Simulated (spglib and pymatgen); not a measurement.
```cif
data_Co4Dy6Ge8
_chemical_formula_sum 'Dy6 Co4 Ge8'
_space_group_name_H-M_alt 'C2/m'
_space_group_IT_number 12
_space_group_name_Hall '-C 2y'
_cell_length_a 10.49903
_cell_length_b 4.17584
_cell_length_c 8.01737
_cell_angle_alpha 90.000
_cell_angle_beta 107.744
_cell_angle_gamma 90.000
loop_
_space_group_symop_operation_xyz
  'x, y, z'
  '-x, -y, -z'
  '-x, y, -z'
  'x, -y, z'
  'x+1/2, y+1/2, z'
  '-x+1/2, -y+1/2, -z'
  '-x+1/2, y+1/2, -z'
  'x+1/2, -y+1/2, z'
loop_
_atom_site_label
_atom_site_type_symbol
_atom_site_symmetry_multiplicity
_atom_site_Wyckoff_symbol
_atom_site_fract_x
_atom_site_fract_y
_atom_site_fract_z
_atom_site_occupancy
Dy1 Dy 4 i 0.37491 0.00000 0.30849 1
Dy2 Dy 2 a 0.00000 0.00000 0.00000 1
Co1 Co 4 i 0.31537 0.00000 0.63838 1
Ge1 Ge 4 i 0.09804 0.00000 0.40275 1
Ge2 Ge 4 i 0.21038 0.50000 0.07950 1
```

Problem. Compute the powder pattern for Cu Kα radiation (λ = 1.54184 Å).

Solution. Simulated powder pattern, Cu Kα, λ = 1.54184 Å (kinematic, ideal powder, no thermal factors, no anomalous dispersion; the 30 strongest lines at most, above 1 %, up to 2θ = 90°):

| 2θ (°) | d (Å) | I/Imax (%) | hkl |
|---|---|---|---|
| 24.63 | 3.615 | 40 | (-1 1 1) |
| 33.60 | 2.667 | 78 | (-3 1 1)+(202) |
| 34.17 | 2.624 | 18 | (-4 0 1) |
| 34.32 | 2.613 | 35 | (-2 0 3) |
| 34.43 | 2.605 | 92 | (310) |
| 34.97 | 2.566 | 100 | (112) |
| 35.26 | 2.545 | 49 | (003) |
| 36.47 | 2.464 | 14 | (-4 0 2) |
| 36.85 | 2.439 | 12 | (-3 1 2) |
| 39.10 | 2.304 | 13 | (311) |
| 40.10 | 2.249 | 14 | (-1 1 3) |
| 41.28 | 2.187 | 26 | (401) |
| 43.34 | 2.088 | 62 | (020) |
| 43.38 | 2.086 | 59 | (-3 1 3) |
| 49.28 | 1.849 | 12 | (402) |
| 52.51 | 1.743 | 14 | (-6 0 1) |
| 56.41 | 1.631 | 17 | (-2 2 3) |
| 56.61 | 1.626 | 11 | (204) |
| 57.05 | 1.614 | 24 | (023) |
| 61.39 | 1.510 | 16 | (421) |
| 61.73 | 1.503 | 13 | (-6 0 4) |
| 62.76 | 1.481 | 11 | (-1 1 5) |
| 66.38 | 1.408 | 24 | (-7 1 2) |
| 68.72 | 1.366 | 12 | (115)+(-4 2 4) |
| 70.37 | 1.338 | 12 | (-6 2 1) |
| 74.09 | 1.280 | 11 | (132) |
| 74.78 | 1.270 | 18 | (711) |
| 78.41 | 1.220 | 13 | (-6 2 4) |
| 79.31 | 1.208 | 14 | (-5 1 6) |
| 83.18 | 1.161 | 11 | (514) |

Structure: Materials Project mp-1079307, relaxed with DFT. Analysis: spglib and pymatgen, 0.01 Å.
